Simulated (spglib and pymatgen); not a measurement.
Simulated powder pattern, Fe Kα, λ = 1.93735 Å (kinematic, ideal powder, no thermal factors, no anomalous dispersion; the 14 strongest lines at most, above 1 %, up to 2θ = 90°):

```csv
2θ (°),I/Imax (%)
22.19,1.1
36.63,100
43.24,1.6
45.27,2.5
52.77,29
57.93,1.1
65.95,38
77.87,18
89.28,19
```

### Question
Which structure gives this pattern?
(A) Ba2NdNbO6, Fm-3m (No. 225), a = b = c = 8.7191 Å, α = β = γ = 90.00°
(B) Ba2ScNbO6, Fm-3m (No. 225), a = b = c = 8.2883 Å, α = β = γ = 90.00°
(C) Ba2LaNbO6, C2/m (No. 12), a = 10.6243 Å, b = 6.1512 Å, c = 6.2210 Å, α = γ = 90.00°, β = 124.97°
(D) Ba2NdNbO6, C2/m (No. 12), a = 10.5905 Å, b = 6.1283 Å, c = 6.1785 Å, α = γ = 90.00°, β = 125.23°

### Answer
A, Ba2NdNbO6, Fm-3m (No. 225), a = b = c = 8.7191 Å, α = β = γ = 90.00°

Other candidates: Ba2LaNbO6, DFT-relaxed, Materials Project mp-553281; Ba2ScNbO6, DFT-relaxed, Materials Project mp-1206644; Ba2NdNbO6, DFT-relaxed, Materials Project mp-6167.

Coordinates from mp-12637 of the Materials Project (computed, not measured). (spglib and pymatgen; tolerance 0.01 Å.)
